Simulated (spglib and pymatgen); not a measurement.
Film: YGePd2, Pnma (No. 62), a = 7.3887 Å, b = 7.0756 Å, c = 5.5786 Å, α = β = γ = 90.00°.

Substrate: Ge, Fd-3m, origin choice 1 (No. 227), a = b = c = 5.6749 Å, α = β = γ = 90.00°; face (110).

Find a small coincidence cell for low-index faces of YGePd2 on Ge (110), and its misfit.

This is not unique; one that fits is lattice matching after Zur and McGill, cells up to 250 Å², about 3 % in length and 1 % in angle, strain as put on the film; geometry alone, chemistry at the interface ignored.

```
film face  film meshes  substrate meshes  area (Å²)  side 1 (Å)  side 2 (Å)  angle (°)  strain 1 (%)  strain 2 (%)
---------  -----------  ----------------  ---------  ----------  ----------  ---------  ------------  ------------
(100)                4                 7      159.4        5.67       28.09       90.0          +1.7          -0.8
(010)                5                 9      204.9        5.67       36.11       90.0          +1.7          -2.2
(001)                4                 9      204.9        6.95       29.49       90.0          -1.8          -0.2
(110)                2                 5      113.9        5.67       20.06       90.0          +1.7          -1.9
```

Ge: Structure: Materials Project mp-32, relaxed with DFT.

Structure: Materials Project mp-1207627, relaxed with DFT. Analysis: spglib and pymatgen, 0.01 Å.
